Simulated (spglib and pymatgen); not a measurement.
Film: LaMg, Pmma (No. 51), a = 5.6155 Å, b = 3.8015 Å, c = 5.7890 Å, α = β = γ = 90.00°.

Substrate: SrTiO3, Pm-3m (No. 221), a = b = c = 3.9127 Å, α = β = γ = 90.00°; face (110).

How well do low-index faces of LaMg match SrTiO3 (110)? Give a small common cell within about 3 % in length and 1 % in angle.

One answer among several that fit: lattice matching after Zur and McGill, cells up to 250 Å², about 3 % in length and 1 % in angle, strain as put on the film; geometry alone, chemistry at the interface ignored.

```tsv
film face	film meshes	substrate meshes	area (Å²)	side 1 (Å)	side 2 (Å)	angle (°)	strain 1 (%)	strain 2 (%)
(100)	6	6	129.9	11.07	11.74	90.0	-3.0	+1.4
(010)	2	3	65.0	5.53	11.74	90.0	-1.5	+1.4
(001)	1	1	21.7	3.91	5.53	90.0	+2.9	-1.5
(110)	5	9	194.9	6.78	28.75	90.0	-0.1	-0.7
```

SrTiO3: Structure: Materials Project mp-5229, relaxed with DFT.

Structure: Materials Project mp-1094739, relaxed with DFT. (spglib and pymatgen; tolerance 0.01 Å.)
